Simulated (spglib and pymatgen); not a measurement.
KBaLaWO$_{6}$: a form to analyse

```
CELL_PARAMETERS angstrom
      0.00000     4.34455     4.34455
      4.34455     0.00000     4.34455
      4.34455     4.34455     0.00000
ATOMIC_POSITIONS crystal
  K  0.75000 0.75000 0.75000
  Ba 0.25000 0.25000 0.25000
  La 0.00000 0.00000 0.00000
  W  0.50000 0.50000 0.50000
  O  0.72549 0.27451 0.27451
  O  0.72549 0.72549 0.27451
  O  0.27451 0.72549 0.72549
  O  0.27451 0.27451 0.72549
  O  0.27451 0.72549 0.27451
  O  0.72549 0.27451 0.72549
```

### Question
Give it as an XYZ file.

### Answer

```xyz
10
Lattice="0.0000 4.3445 4.3445 4.3445 0.0000 4.3445 4.3445 4.3445 0.0000" Properties=species:S:1:pos:R:3 pbc="T T T"
K      6.5168     6.5168     6.5168
Ba     2.1723     2.1723     2.1723
La     0.0000     0.0000     0.0000
W      4.3445     4.3445     4.3445
O      2.3852     4.3445     4.3445
O      4.3445     4.3445     6.3038
O      6.3038     4.3445     4.3445
O      4.3445     4.3445     2.3852
O      4.3445     2.3852     4.3445
O      4.3445     6.3038     4.3445
```

Coordinates from mp-1519457 of the Materials Project (computed, not measured). Analysis: spglib and pymatgen, 0.01 Å.
